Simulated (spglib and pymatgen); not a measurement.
Simulated powder pattern, Cu Kα, λ = 1.54184 Å (kinematic, ideal powder, no thermal factors, no anomalous dispersion; the 14 strongest lines at most, above 1 %, up to 2θ = 90°):

| 2θ (°) | I/Imax (%) |
|---|---|
| 22.31 | 12 |
| 31.75 | 53 |
| 32.55 | 100 |
| 39.81 | 26 |
| 45.52 | 35 |
| 47.84 | 14 |
| 57.07 | 40 |
| 58.57 | 19 |
| 66.33 | 10 |
| 68.17 | 18 |
| 75.42 | 8.7 |
| 75.86 | 8.6 |
| 79.32 | 7.6 |
| 85.84 | 9.5 |

Task: Pick the candidate that matches the pattern.
(A) Ba2CoSi2O7, P-42₁m (No. 113), a = b = 8.3192 Å, c = 5.4856 Å, α = β = γ = 90.00°
(B) Ba2PrNbO6, P2₁/c (No. 14), a = 6.1816 Å, b = 6.1546 Å, c = 10.6314 Å, α = γ = 90.00°, β = 125.16°
(C) BaPr(CoO3)2, P4/mmm (No. 123), a = b = 3.9857 Å, c = 7.6049 Å, α = β = γ = 90.00°
(D) Ba3PrIr2O9, P6₃/mmc (No. 194), a = b = 6.0278 Å, c = 15.0334 Å, α = β = 90.00°, γ = 120.00°

Result: C, BaPr(CoO3)2, P4/mmm (No. 123), a = b = 3.9857 Å, c = 7.6049 Å, α = β = γ = 90.00°

Other candidates: Ba2CoSi2O7, DFT-relaxed, Materials Project mp-510015; Ba2PrNbO6, DFT-relaxed, Materials Project mp-10344; Ba3PrIr2O9, DFT-relaxed, Materials Project mp-1214562.

The structure is the DFT-relaxed one (GGA, GGA+U or r2SCAN) of Materials Project entry mp-22751. By spglib and pymatgen, symprec 0.01 Å.
